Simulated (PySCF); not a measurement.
Gas-phase reaction: ZrOCl2 + 2 ClO ⇌ ZrCl4 + O3

Energies from PySCF, thermal terms from the rigid-rotor harmonic-oscillator model, ideal gas at 1 bar. † marks an energy on the PBE0/def2-TZVP geometry and frequencies; other levels use their own. Open shells (unrestricted): ClO (multiplicity 2, electronic degeneracy 4); the rest are closed-shell singlets. Spin-orbit splitting is ignored; it lowers the true energy and changes the entropy of ClO. Zr: scalar-relativistic def2 core potential, no spin-orbit coupling. ZrOCl2: computed as isolated molecules; such fragments, hydroxides, amides, oligomers or adducts are transient or little studied in the gas. The harmonic model lacks anharmonicity and excited electronic states, which grow with temperature; levels with a mode under 35 cm⁻¹ are left out. Strong static correlation: O3. Soft modes under 120 cm⁻¹ make the harmonic entropy rough for ZrOCl2, ZrCl4.

ΔH° and ΔS° at 298 K: M06-2X/def2-TZVP† -275 kJ, -188 J/K; PBE/def2-SVP -393 kJ, -186 J/K; PBE/def2-TZVP† -315 kJ, -188 J/K; r2SCAN/def2-TZVP† -308 kJ, -188 J/K; LDA/def2-TZVP† -386 kJ, -188 J/K.

With the heat capacities included, give log10 K (1 bar) at 600, 1000, 1200, 1400, 1800 K from M06-2X/def2-TZVP†, PBE/def2-SVP, PBE/def2-TZVP†, r2SCAN/def2-TZVP†, LDA/def2-TZVP†.


| T (K) | M06-2X/def2-TZVP† | PBE/def2-SVP | PBE/def2-TZVP† | r2SCAN/def2-TZVP† | LDA/def2-TZVP† |
|---|---|---|---|---|---|
| 600 | 14.2 | 24.5 | 17.6 | 17.0 | 23.8 |
| 1000 | 4.6 | 10.9 | 6.7 | 6.3 | 10.4 |
| 1200 | 2.3 | 7.5 | 4.0 | 3.7 | 7.1 |
| 1400 | 0.6 | 5.1 | 2.1 | 1.8 | 4.7 |
| 1800 | -1.6 | 1.9 | -0.5 | -0.7 | 1.6 |
